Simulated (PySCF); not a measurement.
Gas-phase reaction: 2 GeH3Cl + 3 GeF2 + 3 Cl2 ⇌ 2 GeCl4 + 3 GeH2F2

Computed with PySCF (xtb for GFN2) and rigid-rotor harmonic-oscillator thermochemistry at 1 bar. † marks an energy on the PBE0/def2-TZVP geometry and frequencies; other levels use their own. CCSD(T) freezes the core. All species are closed-shell singlets. B3LYP is the form with VWN-RPA correlation. Ge: all electrons, no relativistic terms. GeH2F2: computed as isolated molecules; such fragments, hydroxides, amides, oligomers or adducts are transient or little studied in the gas. CCSD(T) isn't extrapolated to the basis-set limit; its ΔH°(298 K) is -1078.5 kJ in def2-SVP and -1053.2 kJ in def2-TZVPP. The harmonic model lacks anharmonicity and excited electronic states, which grow with temperature; levels with a mode under 35 cm⁻¹ are left out.

```json
[
 {"level": "B3LYP/def2-TZVP†", "ΔE electronic, kJ": "-890", "ΔH°(298 K), kJ": "-872", "ΔS°(298 K), J/K": "-479", "ΔG°(1800 K), kJ": "-62"},
 {"level": "CCSD(T)/def2-SVP†", "ΔE electronic, kJ": "-1097", "ΔH°(298 K), kJ": "-1079", "ΔS°(298 K), J/K": "-479", "ΔG°(1800 K), kJ": "-268"},
 {"level": "CCSD(T)/def2-TZVPP†", "ΔE electronic, kJ": "-1072", "ΔH°(298 K), kJ": "-1053", "ΔS°(298 K), J/K": "-479", "ΔG°(1800 K), kJ": "-243"},
 {"level": "GFN2-xTB", "ΔE electronic, kJ": "-480", "ΔH°(298 K), kJ": "-468", "ΔS°(298 K), J/K": "-452", "ΔG°(1800 K), kJ": "282"},
 {"level": "PBE0/def2-SVP†", "ΔE electronic, kJ": "-1084", "ΔH°(298 K), kJ": "-1065", "ΔS°(298 K), J/K": "-479", "ΔG°(1800 K), kJ": "-255"},
 {"level": "ωB97M-V/def2-TZVP†", "ΔE electronic, kJ": "-987", "ΔH°(298 K), kJ": "-969", "ΔS°(298 K), J/K": "-479", "ΔG°(1800 K), kJ": "-158"},
 {"level": "ωB97X-V/def2-TZVP†", "ΔE electronic, kJ": "-1038", "ΔH°(298 K), kJ": "-1019", "ΔS°(298 K), J/K": "-479", "ΔG°(1800 K), kJ": "-209"}
]
```
ΔH° is lowest at CCSD(T)/def2-SVP† and highest at GFN2-xTB. No reference value is set beside these.
